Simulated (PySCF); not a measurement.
C₂H₄BF₃. Atoms are numbered in the order given.

```xyz
10

B      0.6838    -0.3890     0.9551
C     -0.0744    -0.1290    -0.4308
F     -1.1443     0.6904    -0.3488
F     -0.4991    -1.2570    -1.0358
F      0.8173     0.4710    -1.2649
H      1.4667    -1.3062     0.9532
C      0.3800     0.4873     2.1879
H     -0.0443     1.4755     1.9569
H      1.1948     0.5615     2.9216
H     -0.4349    -0.0752     2.6968
```
Charge 0, spin multiplicity 1.

The structure is a stationary point at r2SCAN-D4/def2-SVP. The structure was generated by enumeration, and PubChem lists no compound with its InChIKey, so it may never have been made.

Level of theory: HF/def2-TZVP in PySCF.

ESP charges are fitted to the potential on shells at 1.4 to 2.0 van der Waals radii. Atomic charges (e):

```csv
atom,ESP fit,Löwdin,meta-Löwdin
B1,0.40,-0.21,0.23
C2,0.65,-0.49,0.81
F3,-0.26,0.14,-0.33
F4,-0.28,0.14,-0.33
F5,-0.26,0.14,-0.33
H6,-0.13,0.07,0.00
C7,-0.59,-0.25,-0.42
H8,0.15,0.14,0.12
H9,0.16,0.14,0.12
H10,0.15,0.17,0.13
```

Computed Mayer and Wiberg (Löwdin basis) orders of the bonds:
```csv
bond,Mayer,Wiberg
B1–C2,0.98,1.06
C2–F3,1.01,1.67
C2–F4,1.01,1.68
C2–F5,0.98,1.64
B1–H6,1.00,0.88
B1–C7,1.07,1.40
C7–H8,0.96,0.86
C7–H9,0.97,0.87
C7–H10,0.92,0.81
```
